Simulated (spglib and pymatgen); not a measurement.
## RbAuBr3: a form to analyse

This cell was written in a non-standard basis with a shifted origin.

```yaml
crystal:
  lattice:
    - [-5.25366, -3.53720, -3.72818]
    - [-1.99535, 2.97835, 7.70298]
    - [7.12682, 10.36398, 1.75370]
  atoms:
    - { symbol: Au, position: [0.67455, 0.30883, 0.21888] }
    - { symbol: Au, position: [0.17455, 0.80883, 0.71888] }
    - { symbol: Br, position: [0.52107, 0.62755, 0.51855] }
    - { symbol: Br, position: [0.53259, 0.16687, 0.00091] }
    - { symbol: Br, position: [0.82803, 0.99011, 0.91921] }
    - { symbol: Br, position: [0.88363, 0.99011, 0.44701] }
    - { symbol: Br, position: [0.81651, 0.45079, 0.43685] }
    - { symbol: Br, position: [0.46547, 0.62755, 0.99075] }
    - { symbol: Rb, position: [0.94618, 0.58046, 0.99117] }
    - { symbol: Rb, position: [0.40292, 0.03720, 0.44659] }
```

Problem. Reduce this cell to its standard setting and name the space group.

Solution. Monoclinic, point group 2/m, Pearson symbol mS20; the primitive cell holds 10 atoms. Sites, in one of the equivalent choices of origin:

Space group C2/m (No. 12); a = 12.700 Å, b = 7.401 Å, c = 8.286 Å, α = 90.00°, β = 118.67°, γ = 90.00°

```csv
atom,site,symmetry,x,y,z
Rb,4i,m,0.2277,0.5000,0.2284
Au,2a,2/m,0.0000,0.0000,0.0000
Au,2d,2/m,0.0000,0.5000,0.5000
Br,8j,1,0.4642,0.2639,0.1813
Br,4i,m,0.2820,0.0000,0.3580
```

The structure is the DFT-relaxed one (GGA, GGA+U or r2SCAN) of Materials Project entry mp-27300. Worked out with spglib and pymatgen to 0.01 Å.
